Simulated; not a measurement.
Spin states of [Ge2H5]+, started from a rough xTB geometry. Each multiplicity (1, 3) was relaxed separately from this start (or a copy with other small noise):

```xyz
7

Ge     1.3081    -0.1479     0.0089
Ge    -1.1497     0.1101     0.0199
H      2.3033     0.9744    -0.0427
H      2.1567    -1.4249     0.0642
H     -1.5812    -0.3393     1.3555
H     -1.3808     1.5979    -0.2412
H     -1.6564    -0.7702    -1.1646
```

Charge 1. Energies are electronic, without zero-point terms. Only these multiplicities were tried. The multiplicity alone is fixed; the spatial state is the one that the search reached.

Problem. Which multiplicity is lowest with r2SCAN/def2-TZVP (unrestricted), and by how much?

Solution. Singlet < triplet. The singlet lies lowest; the triplet follows 40.1 kcal/mol above it.

```csv
state,ΔE (kcal/mol),<S²>,point group,bonding,Hessian
singlet,0.0,0.00,Cs,same bonds,minimum
triplet,40.1,2.01,Cs,same bonds,minimum
```

- singlet: Bond lengths (Å): Ge1–Ge2 2.442, Ge1–H3 1.532, Ge1–H4 1.532, Ge2–H5 1.530, Ge2–H6 1.520, Ge2–H7 1.520; angles (°): Ge2–Ge1–H3 124.3, Ge2–Ge1–H4 124.3, H3–Ge1–H4 111.3, Ge1–Ge2–H5 98.8, Ge1–Ge2–H6 105.3, Ge1–Ge2–H7 105.2, H5–Ge2–H6 113.9, H5–Ge2–H7 113.9 (the first ones only).
- triplet: Bonds (Å): Ge1–Ge2 2.783, Ge1–H3 1.544, Ge1–H4 1.544, Ge2–H5 1.522, Ge2–H6 1.522, Ge2–H7 1.520; angles (°): Ge2–Ge1–H3 90.7, Ge2–Ge1–H4 90.7, H3–Ge1–H4 121.2, Ge1–Ge2–H5 95.9, Ge1–Ge2–H6 96.0, Ge1–Ge2–H7 100.5, H5–Ge2–H6 118.5, H5–Ge2–H7 118.3 (the first ones only).
